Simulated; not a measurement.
Input (CCSD(T)/def2-TZVPPD):
A basis named .json is the Basis Set Exchange file of that set.

Input for the program:
```yaml
crystal:
  periodic: [false, false, false]
  atoms:
    - {symbol: Pb, position_ang: [0.01867915, -0.00786748, 0.25330356]}
    - {symbol: F, position_ang: [0.74587560, 1.44027966, -1.17159474]}
    - {symbol: F, position_ang: [-0.91606341, -1.36859816, -1.13628212]}
basis:
  gaussian:
    orbitals: def2-TZVPPD.json
total_charge: -1
magnetization: {spin_polarized: true, initial_magnetization: 1}
correlation: {method: ccsd_t, electrons: outside_noble_gas}
```

End of the output:

```
integrals: 0.43 GiB planned
1065 factors; integrals over basis functions are off by at most 4.0e-4 eV
mean field: 0.50 GiB planned
mean field evaluation 1: about -10636.1794 eV, gradient 1.0e1 eV
mean field evaluation 2: about -10636.1814 eV, gradient 1.0e1 eV
mean field evaluation 4: about -10636.8506 eV, gradient 1.7e0 eV
mean field evaluation 8: about -10636.8916 eV, gradient 1.9e-1 eV
mean field evaluation 16: about -10636.8782 eV, gradient 7.2e-1 eV
mean field evaluation 32: about -10635.0877 eV, gradient 1.1e-3 eV
mean field evaluation 64: about -10635.1553 eV, gradient 1.1e-1 eV
mean field -10636.89217788 eV, -390.8985775924 hartree, gradient 3.2e-6 eV, S^2 0.761961; 2 other end points of the search recorded, 0 dependent functions left out
determinant -10636.89217788 eV, -390.8985775924 hartree, with singles and doubles -10653.28276601 eV, -391.5009205964 hartree
determinant -10635.15541622 eV, -390.8347527787 hartree, with singles and doubles -10651.64000678 eV, -391.4405503082 hartree
determinant -10635.08769459 eV, -390.8322640550 hartree, with singles and doubles -10651.62027120 eV, -391.4398250392 hartree
11 core orbitals not correlated, not the lowest: weight in the atoms' cores, before any rotation towards them, 0.964 or more for the frozen orbitals, at most 0.028 for the correlated occupied ones
reference -10636.89217788 eV, -390.8985775924 hartree; 10, 9 occupied and 115, 116 virtual orbitals, 1065 factors
second order -16.47100838 eV of doubles, -0.00000000 eV of singles
coupled cluster: 1.18 GiB planned
cycle   1  -16.38176206 eV  change    -1.7e0 eV  update   3.4e-2
cycle   2  -16.42472924 eV  change   -4.3e-2 eV  update   9.8e-3
cycle   3  -16.42482640 eV  change   -9.7e-5 eV  update   6.5e-3
cycle   4  -16.42648191 eV  change   -1.7e-3 eV  update   1.9e-3
cycle   5  -16.42604891 eV  change    4.3e-4 eV  update   8.3e-4
cycle   6  -16.42616677 eV  change   -1.2e-4 eV  update   2.4e-4
cycle   7  -16.42631855 eV  change   -1.5e-4 eV  update   1.0e-4
cycle   8  -16.42634237 eV  change   -2.4e-5 eV  update   4.8e-5
cycle   9  -16.42632921 eV  change    1.3e-5 eV  update   2.0e-5
cycle  10  -16.42632388 eV  change    5.3e-6 eV  update   6.4e-6
perturbative correction -0.56779838 eV, -0.0208662055 hartree
Total energy: -10653.88630013 eV, -391.5231000664 hartree
```
